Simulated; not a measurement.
The pair A = AsH3 (SMILES [AsH3]) (first 4 atoms), B = CH3Br (SMILES CBr); geometry from B3LYP-D3(BJ)/def2-TZVP.
(charge 0, multiplicity 1):
| atom | x (Å) | y (Å) | z (Å) |
|---|---|---|---|
| As | -0.1620 | 0.1763 | -0.3154 |
| H | -1.2008 | -0.9181 | -0.5151 |
| H | 0.9645 | -0.8307 | -0.1322 |
| H | 0.0980 | 0.2975 | -1.8149 |
| C | -0.9192 | 1.0379 | 3.4766 |
| Br | -0.7589 | -0.9028 | 3.2658 |
| H | -0.7540 | 1.4808 | 2.5005 |
| H | -0.1647 | 1.3525 | 4.1890 |
| H | -1.9182 | 1.2451 | 3.8436 |

Cores are frozen in the correlated methods. Filled d and f shells under p-block atoms count as core. MP2 and its Hartree–Fock in aug-cc-pVTZ are density fitted.

The values were computed with an electronic-structure code (Gaussian basis) for Hartree–Fock, density functionals and correlated methods. Values without a source in brackets are computed.

The counterpoise-corrected interaction energy is E(AB) − E(A in the pair's basis) − E(B in the pair's basis). Total energies (hartree):

```
level                           AB  A in the pair's basis  B in the pair's basis
-------------------  -------------  ---------------------  ---------------------
HF/aug-cc-pVDZ       -4847.9055991          -2235.9005989          -2612.0057769
MP2/aug-cc-pVDZ      -4848.3209084          -2236.0321544          -2612.2859659
HF/aug-cc-pVTZ       -4848.0656929          -2235.9737050          -2612.0928465
MP2/aug-cc-pVTZ      -4848.5829588          -2236.1341096          -2612.4454701
CCSD(T)/aug-cc-pVDZ  -4848.3911180          -2236.0647897          -2612.3240183
```

Q: Work out the counterpoise-corrected interaction energy at the basis-set limit: extrapolate the MP2 correlation part as X⁻³, take Hartree–Fock from the larger set, and add the CCSD(T) − MP2 difference of aug-cc-pVDZ.

A: 
1. Differences (1 hartree = 627.509 kcal/mol): HF/aug-cc-pVDZ 0.487; MP2/aug-cc-pVDZ -1.750; HF/aug-cc-pVTZ 0.539; MP2/aug-cc-pVTZ -2.120; CCSD(T)/aug-cc-pVDZ -1.450.
2. Correlation parts, MP2 less HF: -2.237 in aug-cc-pVDZ (X = 2), -2.659 in aug-cc-pVTZ (X = 3).
3. Limit (3³·(-2.659) − 2³·(-2.237))/(3³ − 2³) = -2.837; with HF/aug-cc-pVTZ it gives -2.298.
4. CCSD(T) less MP2 in aug-cc-pVDZ: 0.300.
Result: -2.00 kcal/mol, against -1.75 at MP2/aug-cc-pVDZ. It is an estimate of this method's limit, not of the exact value.

The program is an electronic-structure code.
